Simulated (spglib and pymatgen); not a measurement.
```cif
data_B28Gd12W4
_chemical_formula_sum 'Gd12 B28 W4'
_space_group_name_H-M_alt 'Cmcm'
_space_group_IT_number 63
_space_group_name_Hall '-C 2c 2'
_cell_length_a 3.48996
_cell_length_b 16.14097
_cell_length_c 9.52128
_cell_angle_alpha 90.000
_cell_angle_beta 90.000
_cell_angle_gamma 90.000
loop_
_space_group_symop_operation_xyz
  'x, y, z'
  '-x, -y, -z'
  '-x, -y, z+1/2'
  'x, y, -z+1/2'
  'x, -y, -z'
  '-x, y, z'
  '-x, y, -z+1/2'
  'x, -y, z+1/2'
  'x+1/2, y+1/2, z'
  '-x+1/2, -y+1/2, -z'
  '-x+1/2, -y+1/2, z+1/2'
  'x+1/2, y+1/2, -z+1/2'
  'x+1/2, -y+1/2, -z'
  '-x+1/2, y+1/2, z'
  '-x+1/2, y+1/2, -z+1/2'
  'x+1/2, -y+1/2, z+1/2'
loop_
_atom_site_label
_atom_site_type_symbol
_atom_site_symmetry_multiplicity
_atom_site_Wyckoff_symbol
_atom_site_fract_x
_atom_site_fract_y
_atom_site_fract_z
_atom_site_occupancy
Gd1 Gd 8 f 0.00000 0.10673 0.56145 1
Gd2 Gd 4 c 0.00000 0.24361 0.25000 1
B1 B 8 f 0.00000 0.72706 0.03218 1
B2 B 8 f 0.00000 0.63438 0.14737 1
B3 B 8 f 0.00000 0.52050 0.09211 1
B4 B 4 c 0.00000 0.45832 0.25000 1
W1 W 4 c 0.00000 0.05375 0.25000 1
```

Q: Do the factor-group analysis of the Γ-point phonons.

A: Point group mmm, 22 atoms in the primitive cell, 66 modes. Γ = 11Ag + 7B1g + 4B2g + 11B3g + 4Au + 11B1u + 11B2u + 7B3u. Acoustic: B1u + B2u + B3u. IR active: 10B1u + 10B2u + 6B3u. Raman active: 11Ag + 7B1g + 4B2g + 11B3g. Silent: 4Au. (Labels as in phonopy's character tables, standard setting.)

Q: Can this crystal be polar, piezoelectric or chiral, and how many independent tensor components has it?

A: 
- Point group = mmm
- Centre of inversion = yes
- Chiral (Sohncke) group = no
- Spontaneous polarisation = forbidden
- Dielectric tensor = 3 independent; non-zero ε11, ε22, ε33
- Piezoelectric tensor = all zero
- Elastic tensor = 9 independent; non-zero C11, C12, C13, C22, C23, C33, C44, C55, C66

(Cartesian frame: a along x, b in the xy plane; Voigt indices.)

Coordinates from mp-1190670 of the Materials Project (computed, not measured). (spglib and pymatgen; tolerance 0.01 Å.)
